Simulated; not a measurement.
# Zn5Co, from a guessed structure to a relaxed one, part 2 of 2

This structure for Zn5Co is made up. Its elements were placed in a known structure type with a cell scaled to their sizes. What cell does the guess relax to, and how far off was it?

DFT, PBEsol, plane-wave PAW, files of the set soft_1, scalar-relativistic, ferromagnetic start, cell and ions relaxed at zero pressure; PAW set soft_1 (the session's first sound run).

So far: Set-up; Relaxation of the guess.

## (3) Electronic structure of the relaxed cell

With the geometry fixed, one more self-consistent run, with a narrower smearing and the mesh shown in its input, gives the bands, and its pressure, and its forces where symmetry allows any, show how far the geometry depends on these settings.

This step: DFT, PBEsol, plane-wave PAW, files of the set soft_1, scalar-relativistic, no spin, bands and density of states at the relaxed cell; PAW set soft_1.

input.yaml reads:

```yaml
crystal:
  lattice:
    - [4.8243278573, -1.3348375097, 0.0424150351]
    - [4.8243278573, 1.3348375097, 0.0424150351]
    - [-1.6755624865, 0.0, 5.9995267705]
  atoms:
    - { symbol: Zn, position: [0.7255425428, 0.7255425428, 0.9499674948] }
    - { symbol: Zn, position: [0.3376031625, 0.3376031625, 0.662266585] }
    - { symbol: Zn, position: [0.0503213825, 0.0503213825, 0.5900272622] }
    - { symbol: Zn, position: [0.6765179376, 0.6765179376, 0.3293458168] }
    - { symbol: Zn, position: [0.9958308013, 0.9958308013, 0.0194297303] }
    - { symbol: Co, position: [0.3904841733, 0.3904841733, 0.2808631109] }
kpoints:
  mp_grid: { grid: [12, 12, 6] }
  band_path:
    path:
      - [[0.0, 0.0, 0.0], [0.5, 0.5, -1.0], [0.14474307, 0.14474307, -1.21232953], [0.5, 0.5, -0.5], [0.73775399, 0.26224601, -0.5]]
      - [[0.26224601, -0.26224601, 0.5], [0.0, 0.0, 0.5], [0.85525693, 0.85525693, 0.21232953]]
      - [[0.5, 0.5, -1.0], [0.69677543, 0.30322457, -1.0]]
      - [[0.30322457, -0.30322457, 0.0], [0.0, 0.0, 0.0], [0.5, 0.0, -0.5]]
      - [[0.5, 0.0, 0.0], [0.0, 0.0, 0.0]]
    npoints: 8
scf:
  occupations: { method: fermi_dirac, width: 0.03 }
  n_extra_bands: 10
hamiltonian:
  xc: pbesol
  pseudopotentials: { kind: paw, paw: { folder: soft_1 }, xc_functional: pbe }
output:
  forces: true
  stress: true
  write_bands: true
  dos: { projected: true }
  write_density: true
  write_potential: true
  elf: true
  volumetric_format: npy
```

On the command line:

```console
dft run input.yaml --threads 4 --pin off --max-ram 10240MiB --backend cpu --events-out ev --progress --plain --runs-dir out
```

Numbers of over 12 decimals in the logs are rounded to 6 here.

Log:

```text
[...]
Crystal: 6 atoms, lattice volume = 77.460 Å³
Basis set: ecut = 420 eV, 1533 PW (Γ), exchange–correlation on 72×72×90 points (8 copies of the dense FFT grid, shifted against one another)
Bands: 49, of which v1, the nominal top of the filled ones, is band 39 counted from 1 (38 counted from 0)
Symmetry: 2 space group operations
[...]
k-points: 242 of 864 (time reversal used)
[...]
SCF iter   1: F=—  HF=-21500.068586 eV  |F-HF|=—  |Δ(HF+E_count)|=         —  Δρ=1.52e-1  dr2=2.30e1  ethr=3.10e-3  ⟨swp⟩=7.0  Hψ=54537  notcnv=0  defer=46
[...]
SCF iter  12: F=-21497.689328 eV  HF=-21497.689328 eV  |F-HF|=7.32e-8  |Δ(HF+E_count)|=   3.55e-8  Δρ=9.93e-6  dr2=8.62e-8  ethr=1.30e-10  ⟨swp⟩=16.3  Hψ=96377  notcnv=0
SCF 1 converged in 12 iterations: F = -21497.689328 eV  dr2 = 8.62e-8
[...]
NSCF: frozen V_eff on 85 k-points
SCF converged after 12 iterations
Free energy (F): -21497.689328 eV
[...]
Internal energy: -21497.680083 eV  (E = F + TS)
E sigma→0 (E₀):  -21497.684705 eV
Entropy (-TS):   -0.009245 eV (-1.541 meV/atom)
Fermi energy:    13.402479 eV
[...]
--- Forces (eV/Å), atoms counted from 1 ---
  atom   1  Zn    -0.00867002     0.00000000    -0.01595218
  atom   2  Zn     0.00116687     0.00000000     0.00288152
  atom   3  Zn     0.00672975     0.00000000     0.01393357
  atom   4  Zn    -0.00448947     0.00000000     0.00587946
  atom   5  Zn     0.00546407     0.00000000    -0.00195147
  atom   6  Co    -0.00019100     0.00000000    -0.00477209
  max |Σ_I F_I| component: 1.88e-5 eV/Å
--- Stress (GPa, compression-positive) ---
       -0.140166       0.000000      -0.204507
        0.000000       0.201369       0.000000
       -0.204508       0.000000      -0.126612
  P = ⅓ Tr σ = -0.0218 GPa (-0.218 kbar)
--- Band table (eV; the first three rows and the last of 242) ---
  k-point 0: bands = [... 35 lower, 11.2972, 11.9118, 13.0200, 13.1570, 13.1775, 14.5330, 17.7866, 18.7747, ... 6 higher]
  k-point 1: bands = [... 35 lower, 11.4904, 11.9584, 13.0612, 13.1587, 13.1764, 14.6812, 16.6830, 18.2883, ... 6 higher]
  k-point 2: bands = [... 35 lower, 11.6626, 12.1340, 12.9630, 13.1621, 13.1742, 15.1836, 15.6312, 16.3978, ... 6 higher]
  k-point 241: bands = [... 35 lower, 11.9991, 12.7139, 13.1563, 13.2275, 14.1249, 17.0577, 17.9851, 18.5122, ... 6 higher]
```

Run time: 90 s. Hardware: 4 threads of Arm Neoverse N1, shared host; peak memory 0.93 GiB.

Numbers from this step:

```
free energy             : -21497.6893 eV
energy at zero smearing : -21497.6847 eV
smearing term TS        : 0.009245 eV
Fermi energy            : 13.40 eV
pressure                : -0.02180 GPa
```

bands.tsv at the labelled points (eV, zero at the Fermi level; the bands that come nearest the Fermi level along the path):

```
point  band 36  band 37  band 38  band 39  band 40  band 41  band 42  band 43
    Γ    -2.11    -1.49    -0.38    -0.25    -0.23     1.13     4.38     5.37
    Y    -1.61    -0.92    -0.23    -0.17    -0.01     4.97     5.22     6.07
    F    -1.49    -1.36    -0.24    -0.22     0.06     2.50     4.44     4.85
    L    -1.40    -0.69    -0.25    -0.18     0.72     3.66     4.58     5.11
    I    -1.24    -0.93    -0.52    -0.25     0.82     3.19     3.27     4.29
   I1    -1.24    -0.93    -0.52    -0.25     0.82     3.19     3.27     4.29
    Z    -1.61    -1.08    -0.78    -0.24    -0.23     1.66     2.11     2.47
   F1    -1.49    -1.36    -0.24    -0.22     0.06     2.50     4.44     4.85
    Y    -1.61    -0.92    -0.23    -0.17    -0.01     4.97     5.22     6.07
   X1    -1.01    -0.82    -0.52     0.26     1.44     1.48     3.01     3.23
    X    -1.01    -0.82    -0.52     0.26     1.44     1.48     3.01     3.23
    Γ    -2.11    -1.49    -0.38    -0.25    -0.23     1.13     4.38     5.37
    N    -1.01    -0.84    -0.58     0.21     0.86     1.85     3.35     4.33
    M    -1.28    -1.02     0.08     0.81     1.16     1.42     1.91     2.07
    Γ    -2.11    -1.49    -0.38    -0.25    -0.23     1.13     4.38     5.37
```

Counts of states for the cell as run, both spins, by energy window (eV from the Fermi level):

```csv
from,to,total
-8,-7,32.31
-7,-6,7.29
-6,-5,1.31
-5,-4,1.46
-4,-3,1.56
-3,-2,2.53
-2,-1,4.74
-1,0,4.65
0,1,2.11
1,2,1.36
2,3,2.07
3,4,2.05
4,5,2.14
5,6,2.33
```

Below -8 eV lie 21.1 more states.

Electrostatic potential energy in the ac plane of the conventional cell at fractional y = 0.000, with atoms of Zn and Co within 0.2 Å of it. With pseudopotentials it is smooth inside the atoms' cores, unlike the true potential.

Ten even steps from '0' (-57 eV) to '9' (16 eV), each cell a mean:
```
026997435899999999999999840
258999878999999999999999852
799999999889999865799999987
999999985468998433489999999
999999841037996343489999999
999999720037996333699999999
999999731259998557999999999
799999865689999999999999976
489999999999999998789998622
379999999999999974247997200
589999999999999840026996201
899999999999999730037997435
999999999999999842369999888
999999877899999987899999999
889998522589999999999999999
347996200489999999999999985
015995101599999999999999951
```
Columns run along a (9.6 Å; values clipped at the 3rd and 97th percentile), rows up along c (6.2 Å), edges of the conventional cell, whose origin can differ from the input's. Atoms in or near the plane, at fractional coordinates: Zn at (0.27, 0.05), Zn at (0.66, 0.34), Zn at (0.95, 0.41), Zn at (0.32, 0.67), Zn at (0.00, 0.98), Co at (0.61, 0.72).

Valence density in the ac plane of the conventional cell at fractional y = 0.000, with atoms of Zn and Co within 0.2 Å of it. It is the smooth field of the valence electrons, not physical close to the nuclei.

Ten steps, logarithmic in the rise over the least value, from '_' (0 e/Å³) to '@' (41 e/Å³), each cell a mean:
```
@@**..____..--==::..____________________________..--%%
++::..______......________________________________::++
....______________..__________..----::____________....
______________..::--::..____..==####==..______________
____________..--####==..____--##@@%%==..______________
____________..++@@%%==..____--**%%**::________________
____________..==**++::______..--==::..________________
..____________..::..__________....________________....
--..______________________________......________::++++
==..____________________________..--++--..____..++@@%%
--____________________________..--##%%++..____..++%%##
..____________________________..==%%%%==..____..--==--
______________________________..--++==::________....__
______________......____________......________________
....________::++++::__________________________________
==--..____..**@@##--..____________________________..::
%%**::____::**@@**::______________________________::**
```
Columns run along a (9.6 Å), rows up along c (6.2 Å), edges of the conventional cell, whose origin can differ from the input's. Atoms in or near the plane, at fractional coordinates: Zn at (0.27, 0.05), Zn at (0.66, 0.34), Zn at (0.95, 0.41), Zn at (0.32, 0.67), Zn at (0.00, 0.98), Co at (0.61, 0.72).

ELF in the ac plane of the conventional cell at fractional y = 0.000, with atoms of Zn and Co within 0.2 Å of it. It is the smooth field of the valence electrons, not physical close to the nuclei.

Ten even steps from '_' (0.00) to '@' (0.70), each cell a mean:
```
____::----::..__..::============------========--::..__
__..--++==--::::----==++++++==--::::::----------::..__
::--==++++======--------++++--::----::::----------::::
--========++==--......::====::==****==::--------------
============--..______::------**@@%%==::====----------
============::________::==::--++##++----====----------
--========--::______..--==--::--------==++++====------
::--==------::::..::--==++==--------====++++====--::::
..::----------::::--==++++++++====--::::--====--..____
__::--==------------======++++==::..__..::----::______
..--====------------==========--..______::----::______
::--==========------========--::________::----::......
--==++++======----------------::..____::--====--::::::
--====++++==--::::::::----------::::::--==++++====----
::::--====--..____..::----------------======++++++--::
__..::----::______..::--========------========++==::..
____..----..______..--==========------==========--..__
```
Columns run along a (9.6 Å), rows up along c (6.2 Å), edges of the conventional cell, whose origin can differ from the input's. Atoms in or near the plane, at fractional coordinates: Zn at (0.27, 0.05), Zn at (0.66, 0.34), Zn at (0.95, 0.41), Zn at (0.32, 0.67), Zn at (0.00, 0.98), Co at (0.61, 0.72).

## (4) What came out

```
space group, relaxed : Cm
conventional cell    : a = 9.649, b = 2.670, c = 6.229 Å; α = 90.0°, β = 105.1°, γ = 90.0°
volume per atom      : 12.91 Å³ (guess 15.54)
total moment         : 0.00 μB in the cell of 6 atoms
```

Zn5Co relaxes to Cm with a = 9.649, b = 2.670 and c = 6.229 Å. The guessed volume was 20 % too large. The space group Cm was held in the relaxation, so the end point is a stationary structure within it and may be a saddle against distortions or other arrangements. The moments died out from this one start and weren't seeded again at the relaxed cell. Bands cross the Fermi level, so it is a metal or semimetal at this level. The electron count is odd, which forces that without spin polarisation or a larger cell. On the 12×12×6 mesh with the narrower smearing (relaxed on 9×9×5) the largest force component is 0.016 eV/Å and the largest stress component is 0.205 GPa, against the relaxation's thresholds of 0.015 eV/Å and 0.05 GPa. The cutoff wasn't tested. No dispersion term is used, so weakly bound directions may come out too long. Nothing here tests whether the compound is stable against decomposition.

[Logs are printed without paths, hosts, clocks, repeated set-up lines and the standing remarks that a program may print on its own settings, such as how far it seeks lower states.]

[Hosts, paths, dates, database ids (printed as entryN), source tags and the programs' standing remarks are cut or masked in the printed files.]
